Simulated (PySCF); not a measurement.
Gas-phase reaction: H₂S + 2 O₂ ⇌ SO₃ + H₂O

Computed with PySCF and rigid-rotor harmonic-oscillator thermochemistry at 1 bar. Table values come from the NASA 1993 polynomials. † marks an energy on the PBE0/def2-TZVP geometry and frequencies; other levels use their own. 6-31G* has spherical d functions here. Open shells (unrestricted): O₂ (multiplicity 3); the rest are closed-shell singlets. B3LYP is the form with VWN-RPA correlation.

B3LYP/6-31G* gives ΔH°(298 K) = -355.1 kJ.

Question: What does B3LYP/def2-TZVP† give, and where does the table lie?

Answer: B3LYP/def2-TZVP†: -522.2 kJ. Table: -617.1 kJ.
